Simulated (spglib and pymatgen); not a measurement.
Dy(GePt)2 in P4/nmm

```cif
data_Dy2Ge4Pt4
_chemical_formula_sum 'Dy2 Ge4 Pt4'
_space_group_name_H-M_alt 'P4/nmm :1'
_space_group_IT_number 129
_space_group_name_Hall 'P 4ab 2ab -1ab'
_cell_length_a 4.24539
_cell_length_b 4.24539
_cell_length_c 10.18041
_cell_angle_alpha 90.000
_cell_angle_beta 90.000
_cell_angle_gamma 90.000
loop_
_space_group_symop_operation_xyz
  'x, y, z'
  '-y+1/2, x+1/2, z'
  '-x, -y, z'
  'y+1/2, -x+1/2, z'
  'x+1/2, -y+1/2, -z'
  '-y, -x, -z'
  '-x+1/2, y+1/2, -z'
  'y, x, -z'
  '-x+1/2, -y+1/2, -z'
  'y, -x, -z'
  'x+1/2, y+1/2, -z'
  '-y, x, -z'
  '-x, y, z'
  'y+1/2, x+1/2, z'
  'x, -y, z'
  '-y+1/2, -x+1/2, z'
loop_
_atom_site_label
_atom_site_type_symbol
_atom_site_symmetry_multiplicity
_atom_site_Wyckoff_symbol
_atom_site_fract_x
_atom_site_fract_y
_atom_site_fract_z
_atom_site_occupancy
Dy1 Dy 2 c 0.50000 0.00000 0.24835 1
Ge1 Ge 2 c 0.00000 0.50000 0.13394 1
Ge2 Ge 2 b 0.50000 0.50000 0.50000 1
Pt1 Pt 2 c 0.00000 0.50000 0.37080 1
Pt2 Pt 2 a 0.00000 0.00000 0.00000 1
```

Task: Do the factor-group analysis of the Γ-point phonons.

Result: Point group 4/mmm, 10 atoms in the primitive cell, 30 modes. Γ = 3A1g + 2B1g + 5Eg + 5A2u + 5Eu. Acoustic: A2u + Eu. IR active: 4A2u + 4Eu. Raman active: 3A1g + 2B1g + 5Eg. Silent: none. (Labels as in phonopy's character tables, standard setting.)

The structure is the DFT-relaxed one (GGA, GGA+U or r2SCAN) of Materials Project entry mp-1079316. By spglib and pymatgen, symprec 0.01 Å.
